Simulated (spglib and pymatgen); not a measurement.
**NbCl$_{5}$: one structure**

Space group C2/m (No. 12); a = 18.964 Å, b = 18.178 Å, c = 6.007 Å, α = γ = 90.00°, β = 90.47°

```json
[
 {"atom": "Nb", "site": "8j", "symmetry": "1", "x": "0.3333", "y": "0.1099", "z": "0.5226"},
 {"atom": "Nb", "site": "4g", "symmetry": "2", "x": "0.0000", "y": "0.1099", "z": "0.0000"},
 {"atom": "Cl", "site": "8j", "symmetry": "1", "x": "0.0678", "y": "0.4030", "z": "0.2485"},
 {"atom": "Cl", "site": "8j", "symmetry": "1", "x": "0.3881", "y": "0.1889", "z": "0.2849"},
 {"atom": "Cl", "site": "8j", "symmetry": "1", "x": "0.0546", "y": "0.1890", "z": "0.2401"},
 {"atom": "Cl", "site": "8j", "symmetry": "1", "x": "0.0991", "y": "0.0969", "z": "0.7773"},
 {"atom": "Cl", "site": "4i", "symmetry": "m", "x": "0.0503", "y": "0.0000", "z": "0.2209"},
 {"atom": "Cl", "site": "4i", "symmetry": "m", "x": "0.2170", "y": "0.5000", "z": "0.2598"},
 {"atom": "Cl", "site": "8j", "symmetry": "1", "x": "0.2215", "y": "0.3111", "z": "0.2399"},
 {"atom": "Cl", "site": "8j", "symmetry": "1", "x": "0.2343", "y": "0.0969", "z": "0.2941"},
 {"atom": "Cl", "site": "4i", "symmetry": "m", "x": "0.3838", "y": "0.0000", "z": "0.3054"}
]
```

Primitive lattice vectors (Å):
```
 9.4820  -9.0889   0.0000
 9.4820   9.0889   0.0000
-0.0489   0.0000   6.0070
```

### Question
Give the reciprocal lattice vectors (with 2π) and the volume of the Brillouin zone.

### Answer
rows in 1/Å:
```
 0.3313  -0.3457   0.0027
 0.3313   0.3457   0.0027
 0.0000   0.0000   1.0460
```

Zone volume 0.2396 Å⁻³.

### Question
Reduce the Γ-centred 2×2×4 Monkhorst–Pack mesh by symmetry and time reversal: how many points are left?

### Answer
9 of 16.

The structure is the DFT-relaxed one (GGA, GGA+U or r2SCAN) of Materials Project entry mp-23307. Analysis: spglib and pymatgen, 0.01 Å.
